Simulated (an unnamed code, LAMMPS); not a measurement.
# Which site? a vacancy of Ga in amorphous 31Ga2O3-69TiO2 (mol %) (116 atoms), part 3 of 3

At which site of amorphous 31Ga2O3-69TiO2 (mol %) (116 atoms) does a vacancy of Ga cost least, and what about the site decides it?

unnamed code; Kohn-Sham DFT, PBE, PAW (set soft_1), plane waves.

The cell: 20 Ga, 22 Ti and 74 O. The quench rate of 20 K/ps is many orders above laboratory rates. The network of bonds at the start is that of the classical potential that made the cell. Sampling is at Γ alone, for a cell whose shortest periodic width is 11 Å.

So far. Step 3 (Relaxation): The relaxation converged after 36 steps, 6.25 eV below its start, with a largest force component of 0.038 eV/Å. Step 5 (Vacancy of Ga, site Ga20): The relaxation converged after 15 steps, 1.73 eV below its start, with a largest force component of 0.046 eV/Å.

## (6) Vacancy of Ga, site Ga7

The site has 6 bonded neighbours (O6) at 2.06 Å on average. 

Input and log are left out; they have the form of those shown for this kind of step.

Run time: 33 min. Hardware: 4 threads of Arm Neoverse V2, shared host; peak memory 3.9 GiB; 2.2 h of CPU time.

The relaxation converged after 33 steps, 2.03 eV below its start, with a largest force component of 0.047 eV/Å.

The surroundings of the place of the removed atom, after relaxation: 10 atoms, nearest first, with positions taken from that point. Atoms keep their numbers of the cell before the removal, where the removed atom was number 7.

```tsv
atom	x	y	z	distance (Å)	bonds	moment (μB)
O45	-0.78	0.28	-1.86	2.04	3	0.06
O108	0.14	0.67	2.02	2.14	2	0.00
O63	1.50	1.67	-0.43	2.29	3	0.59
O76	2.05	-0.81	-0.66	2.30	3	0.07
O67	-2.22	0.06	0.63	2.31	2	0.02
O65	0.38	-2.18	1.01	2.43	2	0.04
Ga10	2.04	-1.24	1.19	2.67	5	0.00
Ti34	-1.67	0.87	2.15	2.86	5	0.00
Ti42	-2.49	1.52	-0.55	2.97	6	-0.01
Ti41	0.15	1.77	-2.43	3.01	6	0.00
```

The column of bonds counts only the pairs O-Ti within 2.64 Å, O-Ga within 2.50 Å; other neighbours, such as metal atoms beside each other in a compound, aren't counted, and periodic images can show an atom twice.

The largest move is 0.84 Å, by O84.

## (7) Vacancy of Ga, site Ga19

The site has 5 bonded neighbours (O5) at 1.97 Å on average. 

input.yaml

```yaml
crystal:
  lattice:
    - [11.05068, 0.0, 0.0]
    - [0.0, 11.05068, 0.0]
    - [0.0, 0.0, 11.05068]
  atoms:
    [... atom lines 1 to 15 left out ...]
    - { symbol: Ga, position: [0.34957, 0.2339, 0.79238] }
    - { symbol: Ga, position: [0.64239, 0.89927, 0.9401] }
    - { symbol: Ga, position: [0.09692, 0.32814, 0.67182] }
    - { symbol: Ga, position: [0.79612, 0.51508, 0.33967] }
    - { symbol: Ti, position: [0.01138, 0.30109, 0.39606] }
    - { symbol: Ti, position: [0.80278, 0.22615, 0.6342] }
    - { symbol: Ti, position: [0.85715, 0.02671, 0.04061] }
    [... atom lines 23 to 115 left out ...]
magnetization:
  spin_polarized: true
kpoints:
  mp_grid: { grid: [1, 1, 1] }
hamiltonian:
  xc: pbe
  pseudopotentials: { kind: paw, paw: { folder: soft_1 } }
scf:
  occupations: { method: fermi_dirac, width: 0.025 }
  lower_state_search: "off"
output:
  forces: true
  eigenvalues: true
relax:
  f_tol: 0.05
  max_steps: 90
```

Run with:

```bash
$ dft run input.yaml --threads 4 --pin off --max-ram 15872MiB --backend cpu --events-out ev --progress --plain --runs-dir out
```

Numbers of over 12 decimals in the logs are rounded to 6 here.

What it wrote:

```text
[...]
Crystal: 115 atoms, lattice volume = 1349.482 Å³
Basis set: ecut = 420 eV, 26193 PW (Γ), exchange–correlation on 150×150×150 points (8 copies of the dense FFT grid, shifted against one another)
Bands: 594, of which v1, the nominal top of the filled ones, is band 478 counted from 1 (477 counted from 0)
Symmetry: 1 space group operations
[...]
k-points: 1
[...]
Starting moments: Σ|m| = 3 μB on 5 of 115 sites
[...]
SCF iter   1: F=—  HF=-168968.006945 eV  |F-HF|=—  |Δ(HF+E_count)|=         —  Δρ=4.74e-2 (↑4.57e-2 ↓4.74e-2)  dr2=9.02e1  dr2_m=5.95e-1  M=2.999 μB ∫|m|=3.480 μB  β_m=0.30  ethr=3.10e-3  ⟨swp⟩=5.0  Hψ=3666  notcnv=0  defer=85
[...]
SCF iter   8: F=—  HF=-168945.388028 eV  |F-HF|=—  |Δ(HF+E_count)|=   7.83e-2  Δρ=2.70e-3 (↑1.52e-3 ↓2.70e-3)  dr2=2.19e-1  dr2_m=2.02e-2  M=3.000 μB ∫|m|=3.453 μB  β_m=0.68  ethr=2.38e-5  ⟨swp⟩=2.0  Hψ=1657  notcnv=0  defer=210
[...]
SCF iter  13: F=—  HF=-168945.455407 eV  |F-HF|=—  |Δ(HF+E_count)|=   3.41e-4  Δρ=6.72e-5 (↑5.08e-5 ↓6.72e-5)  dr2=2.12e-4  dr2_m=7.53e-6  M=3.000 μB ∫|m|=3.492 μB  β_m=0.61  ethr=9.61e-8  ⟨swp⟩=2.0  Hψ=1633  notcnv=0  defer=210
SCF iter  14: F=-168945.455484 eV  HF=-168945.455464 eV  |F-HF|=1.98e-5  |Δ(HF+E_count)|=   5.73e-5  Δρ=2.48e-5 (↑2.32e-5 ↓2.48e-5)  dr2=4.60e-5  dr2_m=8.68e-7  M=3.000 μB ∫|m|=3.492 μB  ethr=6.54e-9  ⟨swp⟩=9.0  Hψ=4845  notcnv=0
SCF 1 converged in 14 iterations: F = -168945.455484 eV  dr2 = 4.60e-5
[...]
relax step   1: F+E_penalty+E_count = -168945.45548418 eV  Δ(F+E_penalty+E_count) = +0.000e0 eV  max|allowed force component| = 2.088e0 eV/Å  Δτ_max = 0.0000 Å  (14 SCF iters, dr2 threshold 6.25e-5 eV, accepted)
[... from here on, the SCF cycles and remarks between the steps are left out ...]
relax step   2: F+E_penalty+E_count = -168946.25240135 eV  Δ(F+E_penalty+E_count) = -7.969e-1 eV  max|allowed force component| = 1.433e0 eV/Å  Δτ_max = 0.1643 Å  (8 SCF iters, dr2 threshold 1.00e-4 eV, accepted)
relax step   3: F+E_penalty+E_count = -168946.63837918 eV  Δ(F+E_penalty+E_count) = -3.860e-1 eV  max|allowed force component| = 6.238e-1 eV/Å  Δτ_max = 0.1612 Å  (11 SCF iters, dr2 threshold 1.00e-4 eV, accepted)
relax step   4: F+E_penalty+E_count = -168946.82739162 eV  Δ(F+E_penalty+E_count) = -1.890e-1 eV  max|allowed force component| = 5.333e-1 eV/Å  Δτ_max = 0.1045 Å  (11 SCF iters, dr2 threshold 7.37e-5 eV, accepted)
relax step   5: F+E_penalty+E_count = -168946.88075949 eV  Δ(F+E_penalty+E_count) = -5.337e-2 eV  max|allowed force component| = 8.657e-1 eV/Å  Δτ_max = 0.1518 Å  (11 SCF iters, dr2 threshold 5.39e-5 eV, accepted)
relax step   6: F+E_penalty+E_count = -168946.99943848 eV  Δ(F+E_penalty+E_count) = -1.187e-1 eV  max|allowed force component| = 2.203e-1 eV/Å  Δτ_max = 0.0725 Å  (11 SCF iters, dr2 threshold 1.00e-4 eV, accepted)
relax step   7: F+E_penalty+E_count = -168946.68585300 eV  Δ(F+E_penalty+E_count) = +3.136e-1 eV  max|allowed force component| = 1.029e0 eV/Å  Δτ_max = 0.2000 Å  (18 SCF iters, dr2 threshold 3.14e-6 eV, rejected (line search))
relax step   8: F+E_penalty+E_count = -168947.05350528 eV  Δ(F+E_penalty+E_count) = -5.407e-2 eV  max|allowed force component| = 1.549e-1 eV/Å  Δτ_max = 0.0670 Å  (22 SCF iters, accepted)
relax step   9: F+E_penalty+E_count = -168947.06426711 eV  Δ(F+E_penalty+E_count) = -1.076e-2 eV  max|allowed force component| = 1.544e-1 eV/Å  Δτ_max = 0.1000 Å  (15 SCF iters, accepted)
relax step  10: F+E_penalty+E_count = -168947.07711743 eV  Δ(F+E_penalty+E_count) = -1.285e-2 eV  max|allowed force component| = 7.548e-2 eV/Å  Δτ_max = 0.0121 Å  (8 SCF iters, dr2 threshold 1.18e-5 eV, accepted)
relax step  11: F+E_penalty+E_count = -168946.98409762 eV  Δ(F+E_penalty+E_count) = +9.302e-2 eV  max|allowed force component| = 3.368e-1 eV/Å  Δτ_max = 0.2000 Å  (19 SCF iters, rejected (line search))
relax step  12: F+E_penalty+E_count = -168947.10086831 eV  Δ(F+E_penalty+E_count) = -2.375e-2 eV  max|allowed force component| = 7.117e-2 eV/Å  Δτ_max = 0.1000 Å  (21 SCF iters, accepted)
relax step  13: F+E_penalty+E_count = -168947.10397503 eV  Δ(F+E_penalty+E_count) = -3.107e-3 eV  max|allowed force component| = 1.607e-1 eV/Å  Δτ_max = 0.0966 Å  (16 SCF iters, accepted)
relax step  14: F+E_penalty+E_count = -168946.89066194 eV  Δ(F+E_penalty+E_count) = +2.133e-1 eV  max|allowed force component| = 4.516e-1 eV/Å  Δτ_max = 0.1500 Å  (12 SCF iters, dr2 threshold 2.30e-5 eV, rejected (line search))
relax step  15: F+E_penalty+E_count = -168947.11398400 eV  Δ(F+E_penalty+E_count) = -1.001e-2 eV  max|allowed force component| = 7.996e-2 eV/Å  Δτ_max = 0.0410 Å  (18 SCF iters, accepted)
relax step  16: F+E_penalty+E_count = -168947.07136097 eV  Δ(F+E_penalty+E_count) = +4.262e-2 eV  max|allowed force component| = 5.251e-1 eV/Å  Δτ_max = 0.0750 Å  (17 SCF iters, rejected (line search))
relax step  17: F+E_penalty+E_count = -168947.11568219 eV  Δ(F+E_penalty+E_count) = -1.698e-3 eV  max|allowed force component| = 1.213e-1 eV/Å  Δτ_max = 0.0170 Å  (15 SCF iters, accepted)
relax step  18: F+E_penalty+E_count = -168947.10876842 eV  Δ(F+E_penalty+E_count) = +6.914e-3 eV  max|allowed force component| = 1.146e-1 eV/Å  Δτ_max = 0.0375 Å  (11 SCF iters, dr2 threshold 3.64e-6 eV, rejected (line search))
relax step  19: F+E_penalty+E_count = -168947.11787631 eV  Δ(F+E_penalty+E_count) = -2.194e-3 eV  max|allowed force component| = 2.605e-2 eV/Å  Δτ_max = 0.0097 Å  (13 SCF iters, accepted)
SCF converged after 13 iterations
Magnetization: 2.9880 μB (478.9940 up, 476.0060 down)
Absolute magnetization: 3.4735 μB (∫|ρ↑−ρ↓|, with the PAW one-centre terms)
[...]
Per-site moments (μB) at R_I (Å): [(0.000348923, 0.774177), (0.000264054, 0.765716), (0.000253089, 0.776227), (-7.067628837871271e-5, 0.757694), (3.9673727369008514e-5, 0.767238), [...]
Free energy (F): -168947.117876 eV
[...]
Internal energy: -168947.087302 eV  (E = F + TS)
E sigma→0 (E₀):  -168947.102589 eV
Entropy (-TS):   -0.030575 eV (-0.266 meV/atom)
Fermi energy:    6.828472 eV
[...]
Σ components = -168947.117876   (vs F -168947.117876, Δ=0.00e0)
--- Forces (eV/Å), atoms counted from 1 ---
  atom   1  Ga    -0.00146487     0.00004901     0.00453420
  atom   2  Ga     0.00641252    -0.00367228    -0.00366682
  atom   3  Ga     0.00716974     0.00269204    -0.00387897
  atom   4  Ga    -0.00560608     0.00594814     0.01338253
[...]
atom 115  O     -0.00535503    -0.00484386    -0.01682090
  max |Σ_I F_I| component: 5.21e-5 eV/Å
--- Band table (eV) ---
[...]
--- Relaxed structure (19 steps of the walk, 14 accepted, 0 SCFs on fresh bases) ---
  F+E_penalty+E_count = -168947.11787631 eV   max|allowed force component| = 2.605e-2 eV/Å
  atoms:
    - { symbol: Ga, position: [0.617173, 0.390095, 0.745772] }
    - { symbol: Ga, position: [0.112630, 0.962021, 0.531016] }
    - { symbol: Ga, position: [0.307024, 0.440855, 0.346056] }
    - { symbol: Ga, position: [0.418059, 0.899819, 0.169839] }
[...]
- { symbol: O, position: [0.689907, 0.643836, 0.644532] }
```

Elapsed: 24 min, on 4 threads of Arm Neoverse V2, shared host; peak memory 3.9 GiB.

The relaxation converged after 19 steps, 1.66 eV below its start, with a largest force component of 0.026 eV/Å.

## (8) Vacancy of Ga, site Ga14

The site has 5 bonded neighbours (O5) at 1.96 Å on average. 

input.yaml, the sections that differ from step 7:

```yaml
crystal:
  lattice:
    - [11.05068, 0.0, 0.0]
    - [0.0, 11.05068, 0.0]
    - [0.0, 0.0, 11.05068]
  atoms:
    [... atom lines 1 to 10 left out ...]
    - { symbol: Ga, position: [0.14251, 0.80411, 0.98449] }
    - { symbol: Ga, position: [0.56786, 0.06348, 0.644] }
    - { symbol: Ga, position: [0.58325, 0.60195, 0.52414] }
    - { symbol: Ga, position: [0.97469, 0.55654, 0.89751] }
    - { symbol: Ga, position: [0.34957, 0.2339, 0.79238] }
    - { symbol: Ga, position: [0.64239, 0.89927, 0.9401] }
    - { symbol: Ga, position: [0.09692, 0.32814, 0.67182] }
    [... atom lines 18 to 115 left out ...]
# magnetization, kpoints, hamiltonian, scf, output, relax: as in step 7
```

What it wrote:

```text
[...]
Pseudopotentials: kind: paw
Pseudopotential: Ga, paw, valence charge 13, recommended cutoff 420 eV (normal), soft_1/Ga.paw
Pseudopotential: Ti, paw, valence charge 12, recommended cutoff 420 eV (normal), soft_1/Ti.paw
Pseudopotential: O, paw, valence charge 6, recommended cutoff 420 eV (normal), soft_1/O.paw
[... 5 lines on functional and potentials left out ...]
Crystal: 115 atoms, lattice volume = 1349.482 Å³
Basis set: ecut = 420 eV, 26193 PW (Γ), exchange–correlation on 150×150×150 points (8 copies of the dense FFT grid, shifted against one another)
Bands: 594, of which v1, the nominal top of the filled ones, is band 478 counted from 1 (477 counted from 0)
Symmetry: 1 space group operations
Space group: P1 (ITA 1), of the structure as read, at distance tolerance 1.1e-4 Å
Magnetic group: BNS 1.1 (UNI 1), of the structure as read, at distance tolerance 1.1e-4 Å
k-points: 1
[... 7 lines on functional and potentials left out ...]
Initial density: superposition of atomic densities (chi_scale 0.1, normalization cell, long waves kept (reshape's long-wave potential 0.38 eV rms))
Starting moments: Σ|m| = 3 μB on 5 of 115 sites
Initial wavefunctions: pseudopotential atomic-orbital guess
[...]
SCF iter   1: F=—  HF=-168968.833293 eV  |F-HF|=—  |Δ(HF+E_count)|=         —  Δρ=4.87e-2 (↑4.64e-2 ↓4.87e-2)  dr2=1.04e2  dr2_m=8.29e-1  M=3.000 μB ∫|m|=3.537 μB  β_m=0.30  ethr=3.10e-3  ⟨swp⟩=5.0  Hψ=3666  notcnv=0  defer=90
preconditioner: auto → Resta (q_TF=auto, 2.576 Å⁻¹)  ε∞=6.2  [insulator: Δε(μ)=0.157 eV  Ē_g=12.358 eV  σ=0.025 eV  W_gap=0.92  n_scr=388 (ndim 8)  ℏωp=28.2 eV  f_vac=0.023  D(μ)=4.02/eV (n_scr^D=6)  ε∞_Penn≈6.2]
spin=Collinear: Resta preconditioning applied to the charge; magnetization (m = ρ↑ − ρ↓) channel mixes plain (no charge-response kernel on spin).
SCF iter   2: F=—  HF=-168954.436027 eV  |F-HF|=—  |Δ(HF+E_count)|=    1.44e1  Δρ=3.20e-2 (↑3.04e-2 ↓3.20e-2)  dr2=3.88e1  dr2_m=3.80e-1  M=2.926 μB ∫|m|=3.255 μB  β_m=0.30  ethr=3.10e-3  ⟨swp⟩=3.0  Hψ=2294  notcnv=0  defer=220
SCF iter   3: F=—  HF=-168947.778530 eV  |F-HF|=—  |Δ(HF+E_count)|=    6.66e0  Δρ=2.65e-2 (↑1.67e-2 ↓2.65e-2)  dr2=2.41e1  dr2_m=1.10e0  M=3.000 μB ∫|m|=3.403 μB  β_m=0.30  ethr=3.10e-3  ⟨swp⟩=2.0  Hψ=2012  notcnv=0  defer=222
[...]
SCF iter  12: F=—  HF=-168944.984030 eV  |F-HF|=—  |Δ(HF+E_count)|=   4.46e-3  Δρ=1.00e-3 (↑5.61e-4 ↓1.00e-3)  dr2=1.17e-2  dr2_m=5.88e-3  M=2.994 μB ∫|m|=3.395 μB  β_m=0.30  ethr=9.95e-6  ⟨swp⟩=2.0  Hψ=1363  notcnv=0  defer=222
Mixer restart at iter 12: flushing history
spin-set hold released at iteration 12 (site moments contracting): the magnetisation degrees of freedom join the quasi-Newton model from the next iteration; the mixer history was flushed
SCF iter  13: F=—  HF=-168944.984410 eV  |F-HF|=—  |Δ(HF+E_count)|=   3.79e-4  Δρ=8.07e-4 (↑4.64e-4 ↓8.07e-4)  dr2=1.22e-2  dr2_m=3.06e-3  M=2.991 μB ∫|m|=3.400 μB  β_m=0.35  ethr=1.22e-6  ⟨swp⟩=2.0  Hψ=1730  notcnv=0  defer=222
SCF iter  14: F=—  HF=-168944.987923 eV  |F-HF|=—  |Δ(HF+E_count)|=   3.51e-3  Δρ=1.53e-3 (↑3.31e-4 ↓1.53e-3)  dr2=4.51e-2  dr2_m=8.24e-3  M=2.994 μB ∫|m|=3.405 μB  β_m=0.03  ethr=1.22e-6  ⟨swp⟩=2.0  Hψ=1622  notcnv=0  defer=222  recentre
[...]
SCF iter  22: F=-168944.991107 eV  HF=-168944.991125 eV  |F-HF|=1.81e-5  |Δ(HF+E_count)|=   7.19e-6  Δρ=3.72e-5 (↑8.09e-6 ↓3.72e-5)  dr2=2.65e-5  dr2_m=4.13e-6  M=2.991 μB ∫|m|=3.417 μB  β_m=0.58  ethr=2.01e-9  ⟨swp⟩=2.0  Hψ=3500  notcnv=0
SCF iter  23: F=-168944.991117 eV  HF=-168944.991126 eV  |F-HF|=9.24e-6  |Δ(HF+E_count)|=   9.75e-7  Δρ=2.37e-5 (↑6.19e-6 ↓2.37e-5)  dr2=1.22e-5  dr2_m=1.53e-6  M=2.991 μB ∫|m|=3.417 μB  ethr=2.01e-9  ⟨swp⟩=2.0  Hψ=3240  notcnv=0
SCF 1 converged in 23 iterations: F = -168944.991117 eV  dr2 = 1.22e-5
[...]
relax step   1: F+E_penalty+E_count = -168944.99111655 eV  Δ(F+E_penalty+E_count) = +0.000e0 eV  max|allowed force component| = 1.586e0 eV/Å  Δτ_max = 0.0000 Å  (23 SCF iters, dr2 threshold 6.25e-5 eV, accepted)
[...]
relax step   2: F+E_penalty+E_count = -168945.64923838 eV  Δ(F+E_penalty+E_count) = -6.581e-1 eV  max|allowed force component| = 1.123e0 eV/Å  Δτ_max = 0.1599 Å  (14 SCF iters, dr2 threshold 1.00e-4 eV, accepted)
[...]
relax step   5: F+E_penalty+E_count = -168946.54959112 eV  Δ(F+E_penalty+E_count) = -1.046e-1 eV  max|allowed force component| = 5.131e-1 eV/Å  Δτ_max = 0.0776 Å  (10 SCF iters, dr2 threshold 5.24e-5 eV, accepted)
[...]
relax step  10: F+E_penalty+E_count = -168946.84615125 eV  Δ(F+E_penalty+E_count) = -3.467e-2 eV  max|allowed force component| = 1.821e-1 eV/Å  Δτ_max = 0.0966 Å  (8 SCF iters, dr2 threshold 3.94e-5 eV, accepted)
[...]
relax step  14: F+E_penalty+E_count = -168946.93001508 eV  Δ(F+E_penalty+E_count) = -2.324e-2 eV  max|allowed force component| = 1.432e-1 eV/Å  Δτ_max = 0.1000 Å  (10 SCF iters, dr2 threshold 1.01e-5 eV, accepted)
[...]
spin=Collinear: Resta preconditioning applied to the charge; magnetization (m = ρ↑ − ρ↓) channel mixes plain (no charge-response kernel on spin).
[...]
```

Elapsed: 19 min, on 4 threads; peak memory 3.9 GiB.

The relaxation was stopped at its limit after 14 steps, 1.94 eV below its start, with a largest force component of 0.14 eV/Å.

## (9) The sites compared

All these cells hold the same atoms, so their energies can be compared with no chemical potential.

```tsv
site	neighbours	mean distance (Å)	atoms within 6 Å	energy over the best site (eV)	before relaxation (eV)	gain on relaxing (eV)	moment (μB)
Ga19	O5	1.97	77	0.00	0.00	1.66	3.0
Ga7	O6	2.06	78	0.04	0.41	2.03	3.0
Ga14 *	O5	1.96	72	0.19	0.46	1.94	-
Ga20	O4	1.86	75	0.63	0.71	1.73	3.0
```

* The relaxation didn't finish, so this cell's energy would fall further, and differences against it can move either way. Neighbours are those of the relaxed host within 2.43 Å (O-Ga); other pairs aren't counted.

## (10) Outcome

The cheapest site is Ga19 (5 neighbours, O5); the dearest, Ga20 (4 neighbours, O4), costs 0.63 eV more. By coordination the energies over the best site are 0.63 eV with 4 neighbours, 0.00 to 0.19 eV with 5 neighbours and 0.04 eV with 6 neighbours. Relaxation gains 1.7 to 2.0 eV and leaves the best site the same.

**Limits.** Defects are neutral and interact with their images. The reference ran with fermi-dirac smearing of 0.025 eV, but 4 of the 4 defect cells with fermi-dirac smearing of 0.025 eV, spin polarised. In a disordered cell the relaxation can also rearrange atoms far from the site. In the spin-polarised runs the search for a state of lower energy was switched off. Only 4 of the 20 Ga sites were tried; unless symmetry makes the others alike to these, a cheaper one may exist. A local or semilocal functional tends to spread out the unpaired spin of such defects. The pressure of 1.8 GPa means that a free cell would grow at this level.

The DFT runs together took 1.8 h of wall time.

[Logs are printed without paths, hosts, clocks, repeated set-up lines and the standing remarks that a program may print on its own settings, such as how far it seeks lower states.]

[Hosts, paths, dates, database ids (printed as entryN), source tags and the programs' standing remarks are cut or masked in the printed files.]
